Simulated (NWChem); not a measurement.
Species: C$_{2}$H$_{5}$AlO$_{2}$; SMILES C=[CH][Al]([OH])[OH]

```xyz
10

Al    -0.0206    -0.4716     0.0000
C     -0.7980     1.2942     0.0000
C     -0.0309     2.3955     0.0000
H     -1.8866     1.4422     0.0000
H     -0.4525     3.4094     0.0000
H      1.0644     2.3373     0.0000
O      1.6787    -0.5584     0.0000
H      2.2489    -1.3261     0.0000
O     -1.0434    -1.8304     0.0000
H     -0.8165    -2.7596     0.0000
```
Atoms are numbered in this order, from 1.

All runs: NWChem. Pople sets run with spherical d functions. All runs use the structure optimised with PBE0/def2-SVP.

For level Hartree-Fock/6-311++G**:

```yaml
highest occupied level (eV): -10.14
orbital gap (eV): 11.03
```

Task: How do the values read with level Hartree-Fock/STO-3G instead?

Result: 
| Property | Value |
|---|---|
| highest occupied level (eV) | -8.00 |
| orbital gap (eV) | 16.16 |
